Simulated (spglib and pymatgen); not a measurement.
Rb2NbAgSe4: a form to analyse

Space group Fddd, origin choice 1 (No. 70); a = 6.156 Å, b = 14.367 Å, c = 24.935 Å, α = β = γ = 90.00°

```json
[
 {"atom": "Rb", "site": "16g", "symmetry": "..2", "x": "0.0000", "y": "0.0000", "z": "0.3196"},
 {"atom": "Nb", "site": "8b", "symmetry": "222", "x": "0.5000", "y": "0.5000", "z": "0.5000"},
 {"atom": "Ag", "site": "8a", "symmetry": "222", "x": "0.0000", "y": "0.0000", "z": "0.0000"},
 {"atom": "Se", "site": "32h", "symmetry": "1", "x": "0.2807", "y": "0.1012", "z": "0.0572"}
]
```

**Question.** Which reflections appear in the electron diffraction pattern down [100]?

**Answer.** one of each Friedel pair, out to 0.48 1/Å (kinematic intensities, thin crystal, no double diffraction; above 0.5 % of the strongest):

```tsv
hkl	g (1/Å)	d (Å)	I (%)
004	0.160	6.234	59
022	0.161	6.224	27
0 2 -2	0.161	6.224	27
026	0.278	3.597	83
0 2 -6	0.278	3.597	83
040	0.278	3.592	11
008	0.321	3.117	59
044	0.321	3.112	14
0 4 -4	0.321	3.112	14
0 2 10	0.425	2.356	16
0 2 -10	0.425	2.356	16
048	0.425	2.354	44
0 4 -8	0.425	2.354	44
062	0.425	2.352	5.1
0 6 -2	0.425	2.352	5.1
0 0 12	0.481	2.078	12
```

Coordinates from mp-9764 of the Materials Project (computed, not measured). Analysis: spglib and pymatgen, 0.01 Å.
